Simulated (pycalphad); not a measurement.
Source of the numbers: pycalphad with the COST 507 light-alloy database (1999); pressure 1 atm. The data set is of 1999 and partly superseded. Amounts are mole fractions of atoms. Kinetics are ignored, which matters at the lower temperatures.

Task: Give the equilibrium state of Al-84.48Ta (wt.%) at 700 K.

Result: AL3TA2_L, fraction 0.762, with 81.7 Ta wt.%; SIGMA, fraction 0.238, with 91.0 Ta wt.%.

Task: Give the equilibrium state of Al-84.48Ta (wt.%) at 1750 K.

Result: AL3TA2_H, fraction 0.727, with 81.7 Ta wt.%; SIGMA, fraction 0.273, with 90.1 Ta wt.%.

Database names, with the compositions (at.%) that they take in these runs: AL3TA2_H: Al 60 Ta 40; SIGMA: Ta 57-61 Al 39-43; AL3TA2_L: Al 60 Ta 40.
